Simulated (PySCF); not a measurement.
Gas-phase reaction: 3 TeF₄ + 2 O₃ → 3 TeO₂ + 6 F₂

Computed with PySCF and rigid-rotor harmonic-oscillator thermochemistry at 1 bar. † marks an energy on the PBE0/def2-TZVP geometry and frequencies. CCSD(T) freezes the core. All species are closed-shell singlets. B3LYP is the form with VWN-RPA correlation. Te: scalar-relativistic def2 core potential, no spin-orbit coupling. CCSD(T) isn't extrapolated to the basis-set limit. Strong static correlation: O₃. Warning, large T1 diagnostic: O₃, TeO₂ (CCSD(T)/def2-TZVPP†).

ωB97X-V/def2-TZVP† gives ΔH°(298 K) = 2433 kJ.

Q: What do B3LYP/def2-TZVP†, LDA/def2-TZVP†, CCSD(T)/def2-TZVPP† give?

A: B3LYP/def2-TZVP†: 2329 kJ; LDA/def2-TZVP†: 2559 kJ; CCSD(T)/def2-TZVPP†: 2242 kJ. For scale, ΔH°(298 K) is 2433 kJ at this level, 2411 kJ at ωB97M-V/def2-TZVP†, and runs from 2069 to 2559 kJ over the 18 levels computed.
